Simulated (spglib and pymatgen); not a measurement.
Cs3CeCl6: a form to analyse

Space group Fm-3m (No. 225); a = 11.9827 Å, b = 11.9827 Å, c = 11.9827 Å, α = 90.00°, β = 90.00°, γ = 90.00°

```
atom  site  symmetry       x       y       z
----  ----  --------  ------  ------  ------
Cs      8c      -43m  0.2500  0.2500  0.2500
Cs      4b      m-3m  0.5000  0.5000  0.5000
Ce      4a      m-3m  0.0000  0.0000  0.0000
Cl     24e      4m.m  0.0000  0.0000  0.2287
```

Treat the ions as point charges Cs +1, Ce +3, Cl -1: what are the Madelung potentials and the lattice sum per formula unit?

Ewald energy -67.72 eV per Cs3CeCl6 (-6534 kJ/mol). Potentials: Cs (8c) -6.44 V, Cs (4b) -8.98 V, Ce (4a) -21.22 V, Cl (24e) 8.32 V (zero of potential: the cell average). This is the point-charge term alone, without repulsion, polarisation or covalency.

Coordinates from mp-1112370 of the Materials Project (computed, not measured). Worked out with spglib and pymatgen to 0.01 Å.
